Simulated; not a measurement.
# A ZnSe well between BeTe barriers: predicting the first resolved resonance of electrons

Set-up. Plane waves with PAW datasets, PBE. Leads and well are ZnSe (zinc blende 001), and the two barriers 6 planes of BeTe (zinc blende 001) each, on a net of side 4.059 Å with joins as laid. T(E) is solved on steps of 12.5 meV at the wavevector of the lead's conduction edge. E₁ is the first peak that stands 70 % over the least T within 0.2 eV on each side, counted from the lead's edge (half a step before its first open grid energy); L is the number of planes times their mean spacing in the bulk crystal.

Runs in hand:

| planes in the well | L (Å) | E₁ (eV) | height of the peak |
| --- | --- | --- | --- |
| 6 | 8.6 | 1.031 | 0.95 |
| 8 | 11.4 | 0.819 | 0.88 |
| 10 | 14.3 | 0.644 | 0.81 |
| 14 | 20.0 | 0.456 | 0.54 |
| 18 | 25.8 | 0.331 | 0.67 |
| 22 | 31.5 | 0.256 | 0.94 |

Q: A further well has 12 planes, L = 17.2 Å. Take E₁ = A / (L + δ)², the law of a box with a free offset δ in its width, fit A and δ, and predict E₁.

**Worked fit.** Take u = 1/√E₁: 0.985, 1.105, 1.246, 1.481, 1.738 and 1.976 eV^−½. The means are L = 18.6 Å and u = 1.422; Σ(ΔL Δu) = 16.92 and Σ(ΔL)² = 390.5, so the slope is 0.0433 and reaches u = 0 at L = −14.2 Å, so δ = 14.2 Å. At L = 17.2 Å, u = 0.0433 × (17.2 + 14.2) = 1.361, and E₁ = 1/u² = 0.540 eV.

**The withheld run.** The run gave E₁ = 0.531 eV, so the prediction misses by +9 meV, about a grid step or less. With A = π²ħ²/2m = 37.6 eV Å² / m, the slope means m = 37.6 × 0.0433² = 0.071 mₑ along the normal. δ stands for the tails in finite walls, phase shifts and any departure from a parabola together.

**Limits.** Semilocal functionals make gaps too small, often by an eV or more, which enters masses and offsets. Heights are maxima on the energy grid, and narrower levels, such as those of heavy bands, can be missed. No spin-orbit coupling. Series are chosen for lead steps under 40 meV (30 for wells), a barrier that blocks and a steady trend in the rows shown; the data set holds 516 series of this kind, and not all pass.

Measured cost of this study's runs, whether or not they are used above (PBE, cutoff 420 eV), all on 8 threads of Arm Neoverse V2, shared host:

| run | formula | atoms | k-mesh | wall time |
| --- | --- | --- | --- | --- |
| cell relaxation | ZnSe | 4 | 6×6×4 | 4.3 s |
| SCF and bands | ZnSe | 4 | 6×6×4 | 5.4 s |
| cell relaxation | BeTe | 4 | 6×6×4 | 1.9 s |
| SCF and bands | BeTe | 4 | 6×6×6 | 4.2 s |
| SCF and transmission | Be2Zn3Te2Se3 | 30 | 6×6×1 | 92 s |
| SCF, transmission and DOS | Be2Zn3Te2Se3 | 30 | 6×6×1 | 9.2 min |
| SCF and transmission | Be3Zn5Te3Se5 | 32 | 6×6×1 | 5.6 min |
| SCF and transmission | Be6Zn11Te6Se11 | 34 | 6×6×1 | 11 min |
| SCF and transmission | BeZn2TeSe2 | 36 | 6×6×1 | 7.5 min |
| SCF and transmission | Be6Zn13Te6Se13 | 38 | 6×6×1 | 12 min |
| SCF and transmission | Be2Zn5Te2Se5 | 42 | 6×6×1 | 19 min |
| SCF and transmission | Be6Zn17Te6Se17 | 46 | 6×6×1 | 20 min |
